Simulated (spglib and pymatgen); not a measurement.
Film: YCrO4, I4₁/amd, origin choice 1 (No. 141), a = b = 7.1124 Å, c = 6.2506 Å, α = β = γ = 90.00°.

Substrate: Si, Fd-3m, origin choice 1 (No. 227), a = b = c = 5.4437 Å, α = β = γ = 90.00°; face (001).

How well do low-index faces of YCrO4 match Si (001)? Give a small common cell within about 3 % in length and 1 % in angle.

One answer among several that fit: lattice matching after Zur and McGill, cells up to 250 Å², about 3 % in length and 1 % in angle, strain as put on the film; geometry alone, chemistry at the interface ignored.

| film face | film meshes | substrate meshes | area (Å²) | side 1 (Å) | side 2 (Å) | angle (°) | strain 1 (%) | strain 2 (%) |
|---|---|---|---|---|---|---|---|---|
| (001) | 4 | 13 | 192.6 | 13.88 | 13.88 | 90.0 | -2.4 | -2.4 |
| (100) | none | – | – | – | – | – | – | – |
| (110) | none | – | – | – | – | – | – | – |
| (101) | none | – | – | – | – | – | – | – |

Si: Coordinates from mp-149 of the Materials Project (computed, not measured).

Structure: Materials Project mp-18825, relaxed with DFT. (spglib and pymatgen; tolerance 0.01 Å.)
